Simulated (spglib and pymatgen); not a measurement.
Space group P6₃/mmc (No. 194); a = 3.0602 Å, b = 3.0602 Å, c = 11.8626 Å, α = 90.00°, β = 90.00°, γ = 120.00°

```csv
atom,site,symmetry,x,y,z
K,2c,-6m2,0.3333,0.6667,0.2500
Cr,2a,-3m.,0.0000,0.0000,0.0000
O,4f,3m.,0.6667,0.3333,0.0852
```

Problem. How many optical modes are there at Γ, of which symmetry, and which show in IR and Raman spectra?

Solution. Point group 6/mmm, 8 atoms in the primitive cell, 24 modes. Γ = A1g + 2B1g + E1g + 2E2g + 3A2u + 2B2u + 3E1u + 2E2u. Acoustic: A2u + E1u. IR active: 2A2u + 2E1u. Raman active: A1g + E1g + 2E2g. Silent: 2B1g + 2B2u + 2E2u. (Labels as in phonopy's character tables, standard setting.)

Coordinates from mp-1079775 of the Materials Project (computed, not measured). Worked out with spglib and pymatgen to 0.01 Å.
